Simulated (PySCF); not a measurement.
Gas-phase reaction: NH + 2 SiF₃ + 2 H → SiF₄.NH₃ + SiF₂

Method: PySCF energies (xtb for GFN2) plus ideal-gas RRHO corrections (1 bar). † marks an energy on the PBE0/def2-TZVP geometry and frequencies; other levels use their own. MP2 freezes the core. 6-31G* has spherical d functions here. Open shells (unrestricted): NH (multiplicity 3), SiF₃ (multiplicity 2), H (multiplicity 2); the rest are closed-shell singlets. GFN2 has no spin-polarisation term. B3LYP is the form with VWN-RPA correlation. Adducts (SiF₄.NH₃) have no counterpoise correction, and HF, PBE, BLYP, B3LYP and PBE0 lack dispersion. SiF₄.NH₃: computed as isolated molecules; such fragments, hydroxides, amides, oligomers or adducts are transient or little studied in the gas. MP2 isn't extrapolated to the basis-set limit.

LDA/def2-TZVP† gives ΔH°(298 K) = -1256 kJ.

Question: What do B3LYP/6-31G*, GFN2-xTB, MP2/def2-TZVPP† give?

Answer: B3LYP/6-31G*: -1092 kJ; GFN2-xTB: -1416 kJ; MP2/def2-TZVPP†: -1082 kJ. For scale, ΔH°(298 K) is -1256 kJ at this level, -1135 kJ at ωB97M-V/def2-TZVP†, and runs from -1416 to -725 kJ over the 19 levels computed.
